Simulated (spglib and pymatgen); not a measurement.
**Sn5(BRh3)2 structure problem**

Data:

```yaml
crystal:
  lattice:
    - [6.61245, 0.00000, 0.00000]
    - [-3.30623, 5.72655, 0.00000]
    - [0.00000, 0.00000, 5.58831]
  atoms:
    - { symbol: Sn, position: [0.40341, 0.40341, 0.00000] }
    - { symbol: Sn, position: [0.00000, 0.59659, 0.00000] }
    - { symbol: Sn, position: [0.59659, 0.00000, 0.00000] }
    - { symbol: Sn, position: [0.66667, 0.33333, 0.50000] }
    - { symbol: Sn, position: [0.33333, 0.66667, 0.50000] }
    - { symbol: B, position: [0.00000, 0.00000, 0.50000] }
    - { symbol: B, position: [0.00000, 0.00000, 0.00000] }
    - { symbol: Rh, position: [0.25204, 0.00000, 0.74714] }
    - { symbol: Rh, position: [0.74796, 0.74796, 0.25286] }
    - { symbol: Rh, position: [0.00000, 0.25204, 0.74714] }
    - { symbol: Rh, position: [0.25204, 0.00000, 0.25286] }
    - { symbol: Rh, position: [0.74796, 0.74796, 0.74714] }
    - { symbol: Rh, position: [0.00000, 0.25204, 0.25286] }
```

What is the symmetry of this crystal? Give space group, standard cell and sites.

Hexagonal, point group -6m2, Pearson symbol hP13; the primitive cell holds 13 atoms. Sites, in one of the equivalent choices of origin:

Space group P-62m (No. 189); a = b = 6.6125 Å, c = 5.5883 Å, α = β = 90.00°, γ = 120.00°

| atom | site | symmetry | x | y | z |
|---|---|---|---|---|---|
| Sn | 3f | m2m | 0.0000 | 0.5966 | 0.0000 |
| Sn | 2d | -6.. | 0.3333 | 0.6667 | 0.5000 |
| B | 1b | -62m | 0.0000 | 0.0000 | 0.5000 |
| B | 1a | -62m | 0.0000 | 0.0000 | 0.0000 |
| Rh | 6i | ..m | 0.7480 | 0.7480 | 0.2529 |

Coordinates from mp-30060 of the Materials Project (computed, not measured). (spglib and pymatgen; tolerance 0.01 Å.)
